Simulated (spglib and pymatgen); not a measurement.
**Cs2TlAgBr6 structure problem**

A powder of Cs2TlAgBr6 is cubic.

Simulated powder pattern, Fe Kα, λ = 1.93735 Å (kinematic, ideal powder, no thermal factors, no anomalous dispersion; the 18 strongest lines at most, above 1 %, up to 2θ = 90°):

```tsv
2θ (°)	I/Imax (%)
17.31	5.8
20.02	24
28.45	73
33.50	4.6
35.03	34
40.68	100
44.51	2.6
45.73	12
50.39	33
58.88	69
61.87	1.7
62.84	6.3
66.67	15
70.39	13
74.02	24
77.59	2.8
81.12	18
88.07	12
```

Assign Miller indices and find the cell.

With 1/d² = (h² + k² + l²)/a², the values of sin²θ stand in the ratios 3 : 4 : 8 : 11 : 12 : 16 : 19 : 20 : 24 : 32 : 35 : 36 : 40 : 44 : 48 : 52 : 56 : 64. Centring F, a = 11.148 Å, b = 11.148 Å, c = 11.148 Å, α = 90.00°, β = 90.00°, γ = 90.00°. Lines: 17.31° (111), 20.02° (200), 28.45° (220), 33.50° (311), 35.03° (222), 40.68° (400), 44.51° (331), 45.73° (420), 50.39° (422), 58.88° (440), 61.87° (531), 62.84° (442)+(600), 66.67° (620), 70.39° (622), 74.02° (444), 77.59° (640), 81.12° (642), 88.07° (800). The structure behind the pattern has space group Fm-3m (No. 225); the lines alone need not fix it.

The structure is the DFT-relaxed one (GGA, GGA+U or r2SCAN) of Materials Project entry mp-1113444. (spglib and pymatgen; tolerance 0.01 Å.)
